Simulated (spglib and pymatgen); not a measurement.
# Na$_{2}$Mn$_{3}$(PO$_{4}$)$_{3}$ in C2/c

Space group C2/c (No. 15); a = 12.1375 Å, b = 12.7196 Å, c = 6.7500 Å, α = 90.00°, β = 115.39°, γ = 90.00°

| atom | site | symmetry | x | y | z |
|---|---|---|---|---|---|
| Na | 4e | 2 | 0.0000 | 0.0143 | 0.2500 |
| Na | 4b | -1 | 0.0000 | 0.5000 | 0.0000 |
| Mn | 4e | 2 | 0.0000 | 0.7315 | 0.2500 |
| Mn | 8f | 1 | 0.2781 | 0.3408 | 0.3641 |
| P | 8f | 1 | 0.2341 | 0.1092 | 0.1247 |
| P | 4e | 2 | 0.0000 | 0.2835 | 0.2500 |
| O | 8f | 1 | 0.0979 | 0.3612 | 0.2464 |
| O | 8f | 1 | 0.2237 | 0.1771 | 0.3102 |
| O | 8f | 1 | 0.3401 | 0.3364 | 0.1021 |
| O | 8f | 1 | 0.0429 | 0.2129 | 0.4594 |
| O | 8f | 1 | 0.3701 | 0.0986 | 0.1741 |
| O | 8f | 1 | 0.1716 | 0.0009 | 0.1157 |

Q: Decompose the zone-centre vibrations into irreducible representations and say which are IR or Raman active.

A: Point group 2/m, 40 atoms in the primitive cell, 120 modes. Γ = 27Ag + 30Bg + 30Au + 33Bu. Acoustic: Au + 2Bu. IR active: 29Au + 31Bu. Raman active: 27Ag + 30Bg. Silent: none. (Labels as in phonopy's character tables, standard setting.)

Structure: Materials Project mp-1210501, relaxed with DFT. Worked out with spglib and pymatgen to 0.01 Å.
